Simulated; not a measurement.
The molecule NaMg, multiplicity 2 (lowest of 2S+1 = 2, 4 at CCSD(T)/def2-TZVPP on PBE0 minima; our sources give no spin for the ground state, which may be another).

| level | bond energy D_e (eV) | minus CCSD(T)/def2-QZVPP |
|---|---|---|
| SVWN5/def2-TZVPP | 0.285 | 0.157 |
| PBE/def2-TZVPP | 0.229 | 0.101 |
| r2SCAN/def2-TZVPP | 0.254 | 0.126 |
| B97M-V/def2-TZVPP | 0.176 | 0.048 |
| B3LYP/def2-TZVPP | 0.114 | -0.014 |
| PBE0/def2-TZVPP | 0.197 | 0.069 |
| BHLYP/def2-TZVPP | 0.084 | -0.044 |
| CAM-B3LYP/def2-TZVPP | 0.087 | -0.042 |
| wB97X-V/def2-TZVPP | 0.088 | -0.041 |
| B2PLYP/def2-TZVPP | 0.084 | -0.044 |
| CCSD/def2-QZVPP | 0.105 | -0.023 |
| CCSD(T)/def2-TZVPP | 0.092 | -0.036 |
| CCSD(T)/def2-QZVPP | 0.128 | 0.000 |

 The comparison column counts from a level with limits of its own.

The rows run from 0.084 (BHLYP/def2-TZVPP) to 0.285 eV (SVWN5/def2-TZVPP). From def2-TZVPP to def2-QZVPP CCSD(T) changes by 0.036. The 10 functionals in def2-TZVPP without D3 or D4 span 0.201, from BHLYP to SVWN5.

D_e counts from the fitted minimum to each atom's lowest state at the same level, without counterpoise.

Correlated levels freeze the inner cores; with def2 sets outer-core shells near the valence are correlated too.

Programs: an electronic-structure code (Gaussian orbitals). Values without a source in brackets are computed.

The program is an electronic-structure code.
